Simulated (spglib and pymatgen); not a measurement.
Na2SmCl5: orthorhombic, a = 12.0098 Å, b = 8.3018 Å, c = 7.6842 Å, α = 90.00°, β = 90.00°, γ = 90.00°.

Problem. Give the spacings of the planes (0 -2 3) and (130) and the angle between them.

Solution. d(0 -2 3) = 2.180 Å, d(130) = 2.697 Å, angle between normals 120.8°; both lie in the zone [-9 3 2].

Problem. Compute d for (-1 3 0) and (1 3 -1) and their interplanar angle.

Solution. d(-1 3 0) = 2.697 Å, d(1 3 -1) = 2.544 Å, angle between normals 32.0°; both lie in the zone [-3 -1 -6].

Problem. Give the spacings of the planes (2 -1 -1) and (122) and the angle between them.

Solution. d(2 -1 -1) = 4.111 Å, d(122) = 2.745 Å, angle between normals 123.6°; both lie in the zone [0 -1 1].

Structure: Materials Project mp-1210374, relaxed with DFT. Worked out with spglib and pymatgen to 0.01 Å.
